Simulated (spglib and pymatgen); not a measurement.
Space group I4/mmm (No. 139); a = b = 5.9227 Å, c = 8.1268 Å, α = β = γ = 90.00°

```json
[
 {"atom": "Ba", "site": "4d", "symmetry": "-4m2", "x": "0.0000", "y": "0.5000", "z": "0.2500"},
 {"atom": "Fe", "site": "2b", "symmetry": "4/mmm", "x": "0.0000", "y": "0.0000", "z": "0.5000"},
 {"atom": "W", "site": "2a", "symmetry": "4/mmm", "x": "0.0000", "y": "0.0000", "z": "0.0000"},
 {"atom": "O", "site": "8h", "symmetry": "m.2m", "x": "0.2339", "y": "0.2339", "z": "0.0000"},
 {"atom": "O", "site": "4e", "symmetry": "4mm", "x": "0.0000", "y": "0.0000", "z": "0.2422"}
]
```

Q: Expand the sites to the full conventional cell.

A: 20 atoms, in fractional coordinates:

```csv
atom,x,y,z
Ba,0.0000,0.5000,0.2500
Ba,0.0000,0.5000,0.7500
Ba,0.5000,0.0000,0.2500
Ba,0.5000,0.0000,0.7500
Fe,0.0000,0.0000,0.5000
Fe,0.5000,0.5000,0.0000
W,0.0000,0.0000,0.0000
W,0.5000,0.5000,0.5000
O,0.2339,0.2339,0.0000
O,0.2339,0.7661,0.0000
O,0.2661,0.2661,0.5000
O,0.2661,0.7339,0.5000
O,0.7339,0.2661,0.5000
O,0.7339,0.7339,0.5000
O,0.7661,0.2339,0.0000
O,0.7661,0.7661,0.0000
O,0.0000,0.0000,0.2422
O,0.0000,0.0000,0.7578
O,0.5000,0.5000,0.2578
O,0.5000,0.5000,0.7422
```

The structure is the DFT-relaxed one (GGA, GGA+U or r2SCAN) of Materials Project entry mp-18845. By spglib and pymatgen, symprec 0.01 Å.
